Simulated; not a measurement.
## Optical spectrum of SnH5CN2Cl3 (Amm2) with electron-hole interaction

How strongly are electron and hole bound in SnH5CN2Cl3 (Amm2), and what does that do to ε₂?

Calculated with an electronic-structure code; G0W0 and the Bethe-Salpeter equation on PBE, plane waves, PAW.

Most raw output is cut from this account.

### 1. Set-up

The structure is orthorhombic, space group Amm2 (No. 38). The conventional cell has a = 6.040 Å, b = 7.718 Å, c = 8.308 Å, α = 90.00°, β = 90.00°, γ = 90.00°. Sn has 6 Cl at 2.74 to 3.03 Å nearest. Nearest to H lie 1 N at 1.02 Å. H has 1 N at 1.01 Å nearest. H has 1 C at 1.09 Å nearest. Nearest to C lie 1 H at 1.09 Å and 2 N at 1.31 Å. Nearest to N lie 2 H at 1.01 to 1.02 Å and 1 C at 1.31 Å. Farther neighbours and most contacts between anions are not listed.

The cell and positions are those that the Materials Project relaxed with its own functionals (PBE, PBE+U or r2SCAN), kept fixed.

### 2. The shift of the conduction bands

Now the one-shot GW correction: screening in the RPA, then the self-energy of the levels asked for. This step takes PAW set soft_1 files.

This step: G0W0 on PBE, plane waves, PAW; PAW set soft_1.

Input file input.yaml:

```yaml
crystal:
  lattice:
    - [6.040487, 0.0, 0.0]
    - [0.0, 3.859191, 4.153885]
    - [0.0, -3.859191, 4.153885]
  atoms:
    - { symbol: Sn, position: [0.5, 0.372251, 0.372251] }
    - { symbol: H, position: [0.205496, 0.725508, 0.725508] }
    - { symbol: H, position: [0.794504, 0.725508, 0.725508] }
    - { symbol: H, position: [0.329683, 0.916176, 0.916176] }
    - { symbol: H, position: [0.670317, 0.916176, 0.916176] }
    - { symbol: H, position: [0.0, 0.053322, 0.053322] }
    - { symbol: C, position: [0.0, 0.921717, 0.921717] }
    - { symbol: "N", position: [0.191086, 0.847581, 0.847581] }
    - { symbol: "N", position: [0.808914, 0.847581, 0.847581] }
    - { symbol: Cl, position: [0.5, 0.855812, 0.351215] }
    - { symbol: Cl, position: [0.5, 0.351215, 0.855812] }
    - { symbol: Cl, position: [0.0, 0.393951, 0.393951] }
kpoints:
  mp_grid: { grid: [2, 4, 4] }
hamiltonian:
  xc: pbe
  pseudopotentials: { kind: paw, paw: { folder: soft_1 } }
scf:
  occupations: { method: fixed }
gw:
  n_empty_bands: 807
  ecut_chi: 150.0
  qp_bands: [v4, c4]
  qp_kpoints: band_edges
  screening: { model: contour_deformation }
```

Launch:

```sh
$ dft run input.yaml --threads 2 --pin off --max-ram 92160MiB --backend cuda --events-out ev --progress --plain --runs-dir out --devices 1 --max-vram 13GiB
```

Elapsed: 63 s, on 1 × NVIDIA H100 80GB HBM3 (shared by 6 runs) with 2 threads of AMD EPYC 7R13 (Zen 3), shared host; peak memory 3.3 GiB; 99 s of CPU time.

Numbers from this step:

- bands summed: 834
- RPA ε∞ on this mesh (eigenvalues): 4.950, 5.537, 7.395
- plane waves in the screening matrix: 819
- q-points in the mesh: 32
- G0W0 gap on the mesh: 2.365 eV
- k of the valence top: -0.5, -0.5, -0.5
- k of the conduction bottom: -0.5, -0.5, -0.5
- starting gap on the mesh: 1.298 eV
- Z at the valence top: 0.7498
- Z at the conduction bottom: 0.7688
- least direct G0W0 gap on the computed points: 2.365 eV

The gap on the mesh goes from 1.30 eV to 2.37 eV, a correction of +1.07 eV. Between the two edge states, bare exchange in place of the xc potential would open the gap by 5.57 eV, and correlation takes back 4.50 eV.

The least gap on the mesh changes by +1.068 eV; this is taken as a rigid shift (scissors) of the empty bands in the next step.

### 3. Excitons and spectrum

Optical absorption needs the electron-hole interaction, solved here in a basis of vertical transitions on the mesh. The screening is rebuilt for this mesh, statically, with 314 empty bands and 150 eV, which need not match the G0W0 run that gave the shift.

This step: Bethe-Salpeter equation with static RPA screening on PBE, plane waves, PAW; PAW set soft_1.

Edit input.yaml of step 2 so:

```diff
@@ -26,6 +26,14 @@
 gw:
-  n_empty_bands: 807
-  ecut_chi: 150.0
-  qp_bands: [v4, c4]
-  qp_kpoints: band_edges
-  screening: { model: contour_deformation }
+  n_empty_bands: 314
+  ecut_chi: 150
+  qp_bands: [v1, c1]
+  qp_kpoints: []
+  bse:
+    transition_bands: [v10, c8]
+    qp_source: scissors
+    spin: both
+    broadening: 0.15
+    e_max: 8
+    de: 0.05
+    n_excitons: 12
+    scissors: 1.068
```

Elapsed: 35 s, on 1 × NVIDIA H100 80GB HBM3 (shared by 6 runs) with 2 threads; peak memory 2 GiB; 54 s of CPU time.

bse_excitons_triplet.tsv:

```text
# bse excitons: channel = triplet (dark — its exciton energies are the physical product), n_excitons = 12 (ranked ascending in energy_ev)
# transition_bands = [18, 35] (1-based inclusive; [v10, c8]), kernel dimension D = 2560 (at most N_k N_v N_c = 32 x 10 x 8), memory of the matrices that symmetry leaves = 26279936 bytes
# qp_source = scissors, shift_ev = 1.068000
# broadening_ev = 0.150000
# hamiltonian = full (excitation and de-excitation coupled)
# exchange_cutoff = none
# solver = dense
# direct_gap_ev = 2.365666
# matrix_asymmetry = 1.037823e-17
# rank	energy_ev	weight_ang2	binding_ev
1	1.859947	2.160873e1	0.505719
2	2.244686	1.277408e1	0.120980
3	2.298055	1.188233e1	0.067612
4	2.301295	8.018782e0	0.064371
5	2.525532	1.354425e1	-0.159866
6	2.940215	0.000000e0	-0.574549
7	2.952373	0.000000e0	-0.586707
8	2.952900	7.794102e-2	-0.587234
9	3.020318	7.027782e0	-0.654652
10	3.023275	8.726212e0	-0.657609
11	3.209142	3.375485e-1	-0.843476
12	3.256360	1.396172e-3	-0.890693
```

Numbers from this step:

| Property | Result |
| --- | --- |
| RPA ε∞ on this mesh (eigenvalues) | 4.949, 5.535, 7.390 |
| lowest singlet exciton | 1.983 eV |
| binding of the lowest state below the direct gap | 0.3830 eV |
| first strong exciton (over a fiftieth of the strongest listed) | 1.983 eV |
| direct gap of the transition levels | 2.366 eV |
| transitions in the window | 2560 |
| lowest triplet exciton | 1.860 eV |
| triplet binding | 0.5057 eV |

The binding is 1.00 times the screened Coulomb term of one mesh cell (0.38 eV), so it is not shown settled.

The lowest singlet stands at 1.983 eV, 0.383 eV under the least direct gap on its mesh.

Singlet. Lines of the exciton spectrum (strongest = 100):

```
position (eV)                   label  weight, relative
        1.983        binding 0.383 eV                86
        2.331        binding 0.034 eV                55
        2.401  0.035 eV above the gap                48
        2.631  0.265 eV above the gap               100
        2.949  0.583 eV above the gap               0.0
        2.957  0.591 eV above the gap               0.0
        2.960  0.594 eV above the gap               0.2
        3.121  0.755 eV above the gap                55
        3.123  0.757 eV above the gap                46
        3.260  0.894 eV above the gap               0.0
        3.275  0.910 eV above the gap               0.4
        3.285  0.919 eV above the gap               0.0
```

Labels count from the least direct gap. A state built on deeper or higher bands can be bound though it lies near or above that gap.

The ε₂ has structure finer than the step of the table below, so its rows give means over 0.25 eV, whole bins alone (the curve runs from 0 to 8 eV). Peaks (eV: height): BSE xx 2.000: 18.2, 2.650: 20.9, 5.150: 4.58; BSE yy 2.400: 10.2, 3.100: 9.85, 4.100: 4.83, 4.700: 4.17; BSE zz 2.350: 11.3, 3.100: 11.5, 4.100: 4.99, 4.700: 3.70; no interaction, no local fields xx 2.350: 5.81, 3.250: 12.4, 4.050: 11.8, 4.450: 10.8; no interaction, no local fields yy 2.750: 5.04, 3.550: 8.44, 4.450: 5.48, 5.050: 3.60.

Lorentzian half-width 0.15 eV; transition window only. Limits: finite bands, cutoff and mesh; no spin-orbit coupling; coarse k mesh; exciton not shown settled in the k mesh. Table of ε₂ by photon energy; means over each step:

```
photon energy (eV)  BSE xx  BSE yy  BSE zz  no interaction, no local fields xx  no interaction, no local fields yy  no interaction, no local fields zz
              0.25  0.0826  0.0272  0.0325                              0.0271                              0.0131                              0.0157
              0.50   0.179  0.0574  0.0687                              0.0564                              0.0272                              0.0326
              0.75   0.310  0.0945   0.114                              0.0910                              0.0432                              0.0521
              1.00   0.520   0.145   0.176                               0.136                              0.0629                              0.0763
              1.25   0.925   0.221   0.274                               0.199                              0.0887                               0.109
              1.50    1.97   0.355   0.454                               0.304                               0.126                               0.157
              1.75    6.43   0.642   0.869                               0.514                               0.185                               0.237
              2.00    15.2    1.51    2.32                                1.14                               0.296                               0.399
              2.25    7.79    5.61    8.34                                3.86                               0.567                               0.849
              2.50    13.6    7.26    6.14                                3.85                                1.65                                2.92
              2.75    13.7    3.25    3.20                                2.16                                4.20                                4.66
              3.00    4.49    6.63    7.67                                4.52                                2.13                                1.94
              3.25    4.73    6.69    7.48                                10.4                                2.39                                2.59
              3.50    4.64    2.63    3.24                                6.38                                6.69                                7.64
              3.75    2.79    2.35    2.76                                7.22                                4.44                                5.23
              4.00    2.33    3.85    3.85                                10.1                                3.25                                3.72
              4.25    2.23    3.13    3.12                                8.09                                3.07                                3.36
              4.50    2.02    2.86    2.44                                9.15                                4.62                                5.00
              4.75    1.63    3.59    3.28                                5.47                                2.51                                2.68
              5.00    3.08    2.08    2.08                                5.03                                3.21                                3.43
              5.25    3.37    1.80    2.00                                4.51                                3.01                                2.90
              5.50    1.77    1.31    2.00                                3.09                                3.30                                3.16
              5.75    1.84    1.13    1.49                                2.67                                3.31                                3.45
              6.00    1.35    1.58    1.41                                3.81                                2.44                                2.80
              6.25   0.814    1.67    1.70                                4.14                                1.31                                1.63
              6.50   0.629    1.68    1.64                                3.40                                1.33                                1.70
              6.75   0.512    2.20    1.94                                2.34                                1.63                                1.85
              7.00   0.571    1.65    1.84                                1.89                                1.76                                1.77
              7.25   0.623    1.41    2.09                                1.30                                2.09                                1.93
              7.50   0.552    1.18    2.08                                1.13                                2.02                                2.00
              7.75   0.988   0.873    1.33                               0.901                                1.64                                1.57
```

Lorentzian half-width 0.15 eV; transition window only. The ε₁ by photon energy:

```
photon energy (eV)  BSE xx    BSE yy  BSE zz  no interaction, no local fields xx  no interaction, no local fields yy  no interaction, no local fields zz
               0.0    7.31      4.41    4.88                                5.64                                3.74                                4.14
               0.5    7.59      4.50    4.99                                5.73                                3.79                                4.19
               1.0    8.62      4.82    5.37                                6.03                                3.93                                4.36
               1.5    11.6      5.55    6.28                                6.69                                4.22                                4.73
               2.0    6.72      7.60    8.98                                8.34                                4.84                                5.51
               2.5    9.81      1.01   0.635                                5.18                                6.52                                7.69
               3.0   -3.92      6.08    7.05                                10.7                                3.59                                4.06
               3.5   -1.90    -0.354  -0.337                                4.26                                5.89                                6.79
               4.0  -0.541      2.34    2.01                                4.90                                1.55                                1.32
               4.5  -0.499      1.29    1.06                               -1.98                               0.715                               0.505
               5.0    1.31    -0.520  -0.142                               -1.93                                1.77                                1.58
               5.5  -0.981  -0.00679   0.273                               -1.49                                1.15                                1.47
               6.0   -1.22     0.987   0.687                               0.379                              -0.646                              -0.591
               6.5  -0.498     0.806   0.583                               -2.15                               0.754                               0.662
               7.0  0.0954    -0.169   0.288                               -1.75                                1.01                               0.687
               7.5   0.359    -0.185  -0.389                               -1.06                               0.318                               0.443
               8.0  0.0687     0.337   0.126                              -0.519                               0.638                                1.16
```

[end of part 1 of 2]

[Paths, hosts, dates, memory and timing lines, banners, echoed tables and standing remarks are left out of the program output.]

[Logs are printed without paths, hosts, clocks, repeated set-up lines and the standing remarks that a program may print on its own settings, such as how far it seeks lower states.]

[Runs of the session that timed out or met a known fault of the program may be left out.]

[Cells called generated may have been cut or substituted from an entry of the Crystallography Open Database or the Materials Project.]

[Hosts, paths, dates, database ids (printed as entryN), source tags and the programs' standing remarks are cut or masked in the printed files.]
